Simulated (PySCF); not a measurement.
Gas-phase reaction: 2 AsH3 + 2 N ⇌ As2 + 2 NH3

Method: PySCF energies plus ideal-gas RRHO corrections (1 bar). † marks an energy on the PBE0/def2-TZVP geometry and frequencies; other levels use their own. CCSD(T) freezes the core. 6-31G* has spherical d functions here. Open shells (unrestricted): N (multiplicity 4); the rest are closed-shell singlets. B3LYP is the form with VWN-RPA correlation. As: all electrons, no relativistic terms. CCSD(T) isn't extrapolated to the basis-set limit; its ΔH°(298 K) is -820.6 kJ in def2-SVP and -898.0 kJ in def2-TZVPP. The harmonic model lacks anharmonicity and excited electronic states, which grow with temperature; levels with a mode under 35 cm⁻¹ are left out.

ΔH° and ΔS° at 298 K: B3LYP/def2-TZVP† -955 kJ, -127 J/K; CCSD(T)/def2-SVP† -821 kJ, -127 J/K; HF/6-31G* -341 kJ, -128 J/K; HF/def2-TZVP† -402 kJ, -127 J/K.

Q: With the heat capacities included, give log10 K (1 bar) at 500, 600, 800, 1400, 2000 K from B3LYP/def2-TZVP†, CCSD(T)/def2-SVP†, HF/6-31G*, HF/def2-TZVP†.

A: 
| T (K) | B3LYP/def2-TZVP† | CCSD(T)/def2-SVP† | HF/6-31G* | HF/def2-TZVP† |
|---|---|---|---|---|
| 500 | 93.0 | 79.0 | 28.9 | 35.2 |
| 600 | 76.3 | 64.6 | 22.9 | 28.1 |
| 800 | 55.4 | 46.6 | 15.3 | 19.2 |
| 1400 | 28.2 | 23.1 | 5.3 | 7.5 |
| 2000 | 17.1 | 13.6 | 1.1 | 2.7 |
